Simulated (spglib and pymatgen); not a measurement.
Simulated powder pattern, Cu Kα1, λ = 1.54056 Å (kinematic, ideal powder, no thermal factors, no anomalous dispersion; the 14 strongest lines at most, above 1 %, up to 2θ = 90°):

```csv
2θ (°),I/Imax (%)
24.07,44
25.60,84
27.86,13
28.08,100
28.72,13
28.79,67
43.29,36
44.89,25
46.23,33
49.29,26
52.61,11
56.36,15
58.05,9.4
68.86,12
```

Question: To which candidate does the pattern belong?
A) NaH, Fm-3m (No. 225), a = b = c = 4.7728 Å, α = β = γ = 90.00°
B) Na3P, P6₃/mmc (No. 194), a = b = 4.9202 Å, c = 8.7652 Å, α = β = 90.00°, γ = 120.00°
C) KNa2, P6₃/mmc (No. 194), a = b = 7.3888 Å, c = 12.4214 Å, α = β = 90.00°, γ = 120.00°
D) NaCl, Fm-3m (No. 225), a = b = c = 5.5881 Å, α = β = γ = 90.00°

Answer: C, KNa2, P6₃/mmc (No. 194), a = b = 7.3888 Å, c = 12.4214 Å, α = β = 90.00°, γ = 120.00°

Other candidates: NaCl, DFT-relaxed, Materials Project mp-22862; NaH, DFT-relaxed, Materials Project mp-23870; Na3P, DFT-relaxed, Materials Project mp-1598.

Coordinates from mp-570786 of the Materials Project (computed, not measured). Analysis: spglib and pymatgen, 0.01 Å.
